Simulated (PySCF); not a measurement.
Gas-phase reaction: GeO₂ + 2 GeF₂ = 2 GeO + GeF₄

Computed with PySCF and rigid-rotor harmonic-oscillator thermochemistry at 1 bar. † marks an energy on the PBE0/def2-TZVP geometry and frequencies; other levels use their own. CCSD(T) freezes the core. 6-31G* has spherical d functions here. All species are closed-shell singlets. B3LYP is the form with VWN-RPA correlation. Ge: all electrons, no relativistic terms. GeO₂: computed as isolated molecules; such fragments, hydroxides, amides, oligomers or adducts are transient or little studied in the gas. CCSD(T) isn't extrapolated to the basis-set limit. Warning, large T1 diagnostic: GeO, GeO₂ (CCSD(T)/def2-TZVPP†).

PBE0/def2-QZVP† gives ΔH°(298 K) = -102 kJ.

Question: What do M06-2X/def2-TZVP†, B3LYP/6-31G*, CCSD(T)/def2-TZVPP† give?

Answer: M06-2X/def2-TZVP†: -121 kJ; B3LYP/6-31G*: -119 kJ; CCSD(T)/def2-TZVPP†: -147 kJ. For scale, ΔH°(298 K) is -102 kJ at this level, -108 kJ at ωB97M-V/def2-TZVP†, and runs from -192 to 135 kJ over the 20 levels computed.
